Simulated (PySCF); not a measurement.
C4H14AlN, charge +1, doublet (typed; the unrestricted solution is spin-contaminated), geometry from GFN2-xTB (such geometries of metal compounds can be far from the true shape) (a state made from the parent by changing its charge; the spin is typed, not shown lowest), with bond 17-8 at 1.6 times its length; HF/3-21G (PySCF).

The PySCF input:
```python
from pyscf import gto, scf

mol = gto.Mole()
mol.atom = '''
    Al    1.341997   -0.278987    0.996719
    H     1.169053   -1.852468    1.161171
    H     2.737100    0.160843    0.394649
    H     0.881122    0.618688    2.220825
    C    -1.893978   -0.207940    1.059088
    C    -1.160828   -0.650230   -0.190057
    N     0.036626    0.146730   -0.477264
    C     0.704252   -0.379898   -1.670948
    C    -0.221668    1.576737   -0.622442
    H    -1.186796   -0.116775    1.897705
    H    -2.396734    0.747670    0.933068
    H    -2.643985   -0.948990    1.324264
    H    -0.821812   -1.690598   -0.057431
    H    -1.841004   -0.640953   -1.052099
    H     1.036392   -1.407187   -1.482463
    H     1.581498    0.226555   -1.903603
    H    -0.359766   -0.380508   -3.057838
    H    -0.892141    1.780230   -1.460803
    H    -0.655197    1.978543    0.292095
    H     0.724259    2.092427   -0.799971
'''
mol.basis = '3-21g'
mol.charge = 1
mol.spin = 1
mol.verbose = 4
mol.build()

mf = scf.UHF(mol)
mf.diis = False
mf.damp = 0.3
mf.diis_start_cycle = 200
mf.max_cycle = 150
mf.kernel()
```

Q: Write the output that PySCF gives for this input, abridged.

A: 
```
PySCF version 2.14.0

[INPUT] verbose = 4
[INPUT] num. atoms = 20
[INPUT] num. electrons = 57
[INPUT] charge = 1
[INPUT] spin (= nelec alpha-beta = 2S) = 1
[INPUT] symmetry False subgroup None
[INPUT] Mole.unit = angstrom
[INPUT] Symbol           X                Y                Z      unit          X                Y                Z       unit  Magmom
[...]
nuclear repulsion = 332.217178123309
number of shells = 60
number of NR pGTOs = 144
number of NR cGTOs = 86
basis = 3-21g
ecp = {}

******** <class 'pyscf.scf.uhf.UHF'> ********
method = UHF
initial guess = minao
damping factor = 0.3
level_shift factor = 0
DIIS disabled
SCF conv_tol = 1e-09
SCF conv_tol_grad = None
SCF max_cycles = 150
direct_scf = True
direct_scf_tol = 1e-13
number electrons alpha = 29  beta = 28
Set gradient conv threshold to 3.16228e-05
init E= -453.751311051118

cycle= 1 E= -452.82646111198  delta_E= 0.925  |g|= 0.486  |ddm|= 2.51
cycle= 2 E= -452.978833437479  delta_E= -0.152  |g|= 0.18  |ddm|= 0.732
cycle= 3 E= -452.998958774008  delta_E= -0.0201  |g|= 0.0732  |ddm|= 0.166
cycle= 4 E= -453.004964784936  delta_E= -0.00601  |g|= 0.046  |ddm|= 0.0917
cycle= 5 E= -453.008269287509  delta_E= -0.0033  |g|= 0.035  |ddm|= 0.0608
cycle= 6 E= -453.010764065385  delta_E= -0.00249  |g|= 0.0307  |ddm|= 0.0533
cycle= 7 E= -453.012966792238  delta_E= -0.0022  |g|= 0.0286  |ddm|= 0.0508
cycle= 8 E= -453.015096022508  delta_E= -0.00213  |g|= 0.0279  |ddm|= 0.0507
cycle= 9 E= -453.017274434366  delta_E= -0.00218  |g|= 0.028  |ddm|= 0.0519
cycle= 10 E= -453.019573416151  delta_E= -0.0023  |g|= 0.0284  |ddm|= 0.0536
cycle= 11 E= -453.02201849304  delta_E= -0.00245  |g|= 0.029  |ddm|= 0.0554
cycle= 12 E= -453.024585169285  delta_E= -0.00257  |g|= 0.0293  |ddm|= 0.0567
cycle= 13 E= -453.027198220538  delta_E= -0.00261  |g|= 0.0291  |ddm|= 0.0571
cycle= 14 E= -453.029743350696  delta_E= -0.00255  |g|= 0.0282  |ddm|= 0.0561
cycle= 15 E= -453.032093579244  delta_E= -0.00235  |g|= 0.0266  |ddm|= 0.0536
cycle= 16 E= -453.034142464462  delta_E= -0.00205  |g|= 0.0244  |ddm|= 0.0497
cycle= 17 E= -453.035829571632  delta_E= -0.00169  |g|= 0.0218  |ddm|= 0.0448
cycle= 18 E= -453.037147471094  delta_E= -0.00132  |g|= 0.019  |ddm|= 0.0393
cycle= 19 E= -453.038130953414  delta_E= -0.000983  |g|= 0.0163  |ddm|= 0.0338
cycle= 20 E= -453.038837862159  delta_E= -0.000707  |g|= 0.0137  |ddm|= 0.0285
cycle= 21 E= -453.039331362603  delta_E= -0.000494  |g|= 0.0115  |ddm|= 0.0237
[...]
cycle= 122 E= -453.040369857045  delta_E= -4.6e-09  |g|= 3.86e-05  |ddm|= 6.1e-05
cycle= 123 E= -453.040369861379  delta_E= -4.33e-09  |g|= 3.75e-05  |ddm|= 5.93e-05
cycle= 124 E= -453.040369865462  delta_E= -4.08e-09  |g|= 3.64e-05  |ddm|= 5.75e-05
cycle= 125 E= -453.040369869314  delta_E= -3.85e-09  |g|= 3.53e-05  |ddm|= 5.59e-05
cycle= 126 E= -453.040369872943  delta_E= -3.63e-09  |g|= 3.43e-05  |ddm|= 5.42e-05
cycle= 127 E= -453.04036987636  delta_E= -3.42e-09  |g|= 3.33e-05  |ddm|= 5.27e-05
cycle= 128 E= -453.040369879588  delta_E= -3.23e-09  |g|= 3.23e-05  |ddm|= 5.11e-05
cycle= 129 E= -453.040369882627  delta_E= -3.04e-09  |g|= 3.14e-05  |ddm|= 4.96e-05
cycle= 130 E= -453.040369885496  delta_E= -2.87e-09  |g|= 3.05e-05  |ddm|= 4.82e-05
cycle= 131 E= -453.040369888197  delta_E= -2.7e-09  |g|= 2.96e-05  |ddm|= 4.68e-05
cycle= 132 E= -453.040369890745  delta_E= -2.55e-09  |g|= 2.87e-05  |ddm|= 4.54e-05
cycle= 133 E= -453.040369893145  delta_E= -2.4e-09  |g|= 2.79e-05  |ddm|= 4.41e-05
cycle= 134 E= -453.040369895407  delta_E= -2.26e-09  |g|= 2.71e-05  |ddm|= 4.28e-05
cycle= 135 E= -453.04036989754  delta_E= -2.13e-09  |g|= 2.63e-05  |ddm|= 4.16e-05
cycle= 136 E= -453.040369899556  delta_E= -2.02e-09  |g|= 2.56e-05  |ddm|= 4.04e-05
cycle= 137 E= -453.040369901453  delta_E= -1.9e-09  |g|= 2.48e-05  |ddm|= 3.92e-05
cycle= 138 E= -453.040369903241  delta_E= -1.79e-09  |g|= 2.41e-05  |ddm|= 3.81e-05
cycle= 139 E= -453.040369904928  delta_E= -1.69e-09  |g|= 2.34e-05  |ddm|= 3.7e-05
cycle= 140 E= -453.040369906517  delta_E= -1.59e-09  |g|= 2.27e-05  |ddm|= 3.59e-05
cycle= 141 E= -453.040369908014  delta_E= -1.5e-09  |g|= 2.21e-05  |ddm|= 3.49e-05
cycle= 142 E= -453.040369909429  delta_E= -1.41e-09  |g|= 2.14e-05  |ddm|= 3.38e-05
cycle= 143 E= -453.040369910762  delta_E= -1.33e-09  |g|= 2.08e-05  |ddm|= 3.29e-05
cycle= 144 E= -453.040369912015  delta_E= -1.25e-09  |g|= 2.02e-05  |ddm|= 3.19e-05
cycle= 145 E= -453.040369913198  delta_E= -1.18e-09  |g|= 1.96e-05  |ddm|= 3.1e-05
cycle= 146 E= -453.040369914317  delta_E= -1.12e-09  |g|= 1.9e-05  |ddm|= 3.01e-05
cycle= 147 E= -453.040369915374  delta_E= -1.06e-09  |g|= 1.85e-05  |ddm|= 2.92e-05
cycle= 148 E= -453.040369916363  delta_E= -9.9e-10  |g|= 1.79e-05  |ddm|= 2.84e-05
Extra cycle  E= -453.040369917688  delta_E= -1.32e-09  |g|= 1.72e-05  |ddm|= 3.93e-05
converged SCF energy = -453.040369917688  <S^2> = 1.0298675  2S+1 = 2.2626246
```
